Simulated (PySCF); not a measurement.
Gas-phase reaction: 6 H₂BNH₂ ⇌ 3 BH₃ + 3 NH₃ + borazine

Computed with PySCF (xtb for GFN2) and rigid-rotor harmonic-oscillator thermochemistry at 1 bar. † marks an energy on the PBE0/def2-TZVP geometry and frequencies; other levels use their own. MP2 freezes the core. All species are closed-shell singlets. H₂BNH₂: computed as isolated molecules; such fragments, hydroxides, amides, oligomers or adducts are transient or little studied in the gas. MP2 isn't extrapolated to the basis-set limit; its ΔH°(298 K) is 203.9 kJ in def2-SVP and 170.9 kJ in def2-TZVPP. The harmonic model lacks anharmonicity and excited electronic states, which grow with temperature; levels with a mode under 35 cm⁻¹ are left out.

```tsv
level	ΔE electronic, kJ	ΔH°(298 K), kJ	ΔS°(298 K), J/K	ΔG°(1200 K), kJ
GFN2-xTB	165	148	60	74
MP2/def2-SVP†	227	204	60	127
PBE/def2-SVP	278	256	59	183
r2SCAN/def2-TZVP†	222	199	60	122
LDA/def2-TZVP†	278	255	60	178
```
ΔH° is lowest at GFN2-xTB and highest at PBE/def2-SVP. No reference value is set beside these.
